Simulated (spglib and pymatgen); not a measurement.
An unreduced description of a crystal follows.

```yaml
crystal:
  lattice:
    - [-5.40472, 5.40472, -5.40472]
    - [0.00000, 0.00000, 5.40472]
    - [5.40472, 0.00000, 5.40472]
  atoms:
    - { symbol: Cd, position: [0.88898, 0.57966, 0.80552] }
    - { symbol: Cd, position: [0.38898, 0.07966, 0.80552] }
    - { symbol: Cd, position: [0.88898, 0.57966, 0.30552] }
    - { symbol: Cd, position: [0.38898, 0.07966, 0.30552] }
    - { symbol: O, position: [0.46930, 0.74030, 0.30552] }
    - { symbol: O, position: [0.80866, 0.07966, 0.14488] }
    - { symbol: O, position: [0.46930, 0.57966, 0.80552] }
    - { symbol: O, position: [0.30866, 0.41902, 0.30552] }
    - { symbol: O, position: [0.80866, 0.24030, 0.64488] }
    - { symbol: O, position: [0.30866, 0.57966, 0.80552] }
    - { symbol: O, position: [0.96930, 0.91902, 0.96616] }
    - { symbol: O, position: [0.96930, 0.07966, 0.46616] }
```

Problem. What is the symmetry of this crystal? Give space group, standard cell and sites.

Solution. Cubic, point group m-3, Pearson symbol cP12; the primitive cell holds 12 atoms. Sites, in one of the equivalent choices of origin:

Space group Pa-3 (No. 205); a = 5.405 Å, b = 5.405 Å, c = 5.405 Å, α = 90.00°, β = 90.00°, γ = 90.00°

```csv
atom,site,symmetry,x,y,z
Cd,4b,.-3.,0.5000,0.5000,0.5000
O,8c,.3.,0.0803,0.0803,0.0803
```

Structure: Materials Project mp-2310, relaxed with DFT. (spglib and pymatgen; tolerance 0.01 Å.)
